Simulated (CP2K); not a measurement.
The C K edge of 2-isocyanooxazole was computed by TDDFT (CP2K XAS_TDP, aug-cc-pVDZ, TDA) at these levels: PBE0, PBEh(45%) and PBEh(45%) + GW2X. The first three lines of C1 (bonded to N) with a strength over 0.0015, energy in eV and strength:

| run | first | second | third |
| --- | --- | --- | --- |
| 1 | 288.67 (0.066) | 288.86 (0.073) | 294.38 (0.002) |
| 2 | 281.39 (0.068) | 281.58 (0.075) | 287.10 (0.002) |
| 3 | 276.15 (0.050) | 276.63 (0.062) | 279.67 (0.004) |

Q: Which run is which?

Run 1: PBEh(45%) + GW2X (45 % exact exchange). Run 2: PBEh(45%) (45 % exact exchange). Run 3: PBE0 (25 % exact exchange). Self-interaction lifts the core level, so the uncorrected lines rise with the share of exact exchange. The GW2X run keeps the spacings of its parent: 0.19 eV between the first two lines in run 1, 0.19 eV in run 2. Its shift is +7.28 eV, since the Kohn–Sham level at this share of exchange lies that far above the quasiparticle level.

Wall times in the study that this comes from, which may hold more runs than are used here (CP2K, core-level spectrum, C4H2N2O, 9 atoms, basis aug-cc-pVDZ), all on 2 threads of Arm Neoverse V2, shared host:

| level | runs | wall time |
| --- | --- | --- |
| PBEh(45%), all-electron | 2 | 36 to 87 s each |
| PBE0, all-electron | 1 | 86 s |

[Hosts, paths, dates, database ids (printed as entryN), source tags and the programs' standing remarks are cut or masked in the printed files.]
